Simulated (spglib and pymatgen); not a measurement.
Ba₃InIr₂O₉: a form to analyse

Space group P6₃/mmc (No. 194); a = 5.903 Å, b = 5.903 Å, c = 14.798 Å, α = 90.00°, β = 90.00°, γ = 120.00°

| atom | site | symmetry | x | y | z |
|---|---|---|---|---|---|
| Ba | 4f | 3m. | 0.3333 | 0.6667 | 0.0876 |
| Ba | 2b | -6m2 | 0.0000 | 0.0000 | 0.2500 |
| In | 2a | -3m. | 0.0000 | 0.0000 | 0.0000 |
| Ir | 4f | 3m. | 0.6667 | 0.3333 | 0.1595 |
| O | 6h | mm2 | 0.5162 | 0.0325 | 0.2500 |
| O | 12k | .m. | 0.3426 | 0.1713 | 0.0840 |

Primitive lattice vectors (Å):
```
 5.9031   0.0000   0.0000
-2.9515   5.1122   0.0000
 0.0000   0.0000  14.7976
```

Q: Give the reciprocal lattice vectors (with 2π) and the volume of the Brillouin zone.

A: rows in 1/Å:
```
1.0644  0.6145  0.0000
0.0000  1.2291  0.0000
0.0000  0.0000  0.4246
```

Zone volume 0.5555 Å⁻³.

Q: Reduce the Γ-centred 12×12×4 Monkhorst–Pack mesh by symmetry and time reversal: how many points are left?

A: 57 of 576.

Coordinates from mp-1214916 of the Materials Project (computed, not measured). By spglib and pymatgen, symprec 0.01 Å.
